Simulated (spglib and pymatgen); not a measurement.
HoCoGe in Pnma

Space group Pnma (No. 62); a = 6.8556 Å, b = 4.2165 Å, c = 7.0604 Å, α = β = γ = 90.00°

```csv
atom,site,symmetry,x,y,z
Ho,4c,.m.,0.4859,0.2500,0.1972
Co,4c,.m.,0.1530,0.2500,0.9354
Ge,4c,.m.,0.2018,0.7500,0.1020
```

### Question
List all atoms of the conventional cell.

### Answer
12 atoms, in fractional coordinates:

```csv
atom,x,y,z
Ho,0.0141,0.7500,0.6972
Ho,0.4859,0.2500,0.1972
Ho,0.5141,0.7500,0.8028
Ho,0.9859,0.2500,0.3028
Co,0.1530,0.2500,0.9354
Co,0.3470,0.7500,0.4354
Co,0.6530,0.2500,0.5646
Co,0.8470,0.7500,0.0646
Ge,0.2018,0.7500,0.1020
Ge,0.2982,0.2500,0.6020
Ge,0.7018,0.7500,0.3980
Ge,0.7982,0.2500,0.8980
```

Coordinates from mp-1095599 of the Materials Project (computed, not measured). Worked out with spglib and pymatgen to 0.01 Å.
